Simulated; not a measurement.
ClO$_{3}$Re, singlet, geometry from GFN2-xTB (such geometries of metal compounds can be far from the true shape) (core potentials on Re); CAM-B3LYP/def2-SVP.

The program was given this input:
Input for the program:
```yaml
crystal:
  periodic: [false, false, false]
  atoms:
    - {symbol: Re, position_ang: [0.16812656, -0.01347504, -0.11910118]}
    - {symbol: O, position_ang: [1.15972568, 1.26571270, 0.26276853]}
    - {symbol: O, position_ang: [0.90492451, -1.46700243, 0.21226182]}
    - {symbol: O, position_ang: [-0.32992847, 0.06225496, -1.70391054]}
    - {symbol: Cl, position_ang: [-1.55807447, 0.12487682, 1.10374294]}
basis:
  gaussian:
    orbitals: def2-SVP
hamiltonian:
  xc: cam_b3lyp
```

Output, abridged:

```
Functional definition: CAM-B3LYP
853 factors; integrals over basis functions are off by at most 1.1e-3 eV
219 factors; integrals over basis functions are off by at most 5.8e-5 eV
mean field evaluation 1: about -20765.5895 eV, gradient 1.0e2 eV
mean field evaluation 2: about -20672.2112 eV, gradient 2.5e2 eV
mean field evaluation 4: about -20784.8239 eV, gradient 5.0e0 eV
mean field evaluation 8: about -20785.0361 eV, gradient 2.3e-1 eV
mean field evaluation 16: about -20785.0363 eV, gradient 2.3e-4 eV
mean field -20785.03627509 eV, -763.8359945061 hartree, gradient 2.4e-5 eV, S^2 0.000000; 0 other end points of the search recorded, 0 dependent functions left out
reference -20785.03640333 eV, -763.8359992186 hartree; 28, 28 occupied and 64, 64 virtual orbitals, 853 factors
Total energy: -20785.03640333 eV, -763.8359992186 hartree
```
